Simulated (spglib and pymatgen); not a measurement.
**AlTc₂: a form to analyse**

```yaml
crystal:
  lattice:
    - [-1.48752, 1.48752, 4.72093]
    - [1.48752, -1.48752, 4.72093]
    - [1.48752, 1.48752, -4.72093]
  atoms:
    - { symbol: Al, position: [0.00000, 0.00000, 0.00000] }
    - { symbol: Tc, position: [0.66991, 0.66991, 0.00000] }
    - { symbol: Tc, position: [0.33009, 0.33009, 0.00000] }
```

Q: Give the reciprocal lattice vectors (with 2π) and the volume of the Brillouin zone.

A: rows in 1/Å:
```
0.0000  2.1120  0.6655
2.1120  0.0000  0.6655
2.1120  2.1120  0.0000
```

Zone volume 5.936 Å⁻³.

Q: How many irreducible k-points remain of a Γ-centred 20×20×20 mesh, with time reversal?

A: 641 of 8000.

Coordinates from mp-1018166 of the Materials Project (computed, not measured). Analysis: spglib and pymatgen, 0.01 Å.
